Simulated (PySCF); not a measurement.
Gas-phase reaction: 2 CH3SiH3 + 3 C2H4 → 2 SiH2 + 2 C4H10 (n-butane)

Energies from PySCF, thermal terms from the rigid-rotor harmonic-oscillator model, ideal gas at 1 bar. † marks an energy on the PBE0/def2-TZVP geometry and frequencies. All species are closed-shell singlets.

BLYP/def2-TZVP† gives ΔH°(298 K) = 230 kJ.

### Question
What do r2SCAN/def2-TZVP†, M06-2X/def2-TZVP†, PBE/def2-TZVP† give?

### Answer
r2SCAN/def2-TZVP†: 204 kJ; M06-2X/def2-TZVP†: 164 kJ; PBE/def2-TZVP†: 179 kJ. For scale, ΔH°(298 K) is 230 kJ at this level, 165 kJ at ωB97M-V/def2-TZVP†, and runs from -7 to 230 kJ over the 18 levels computed.
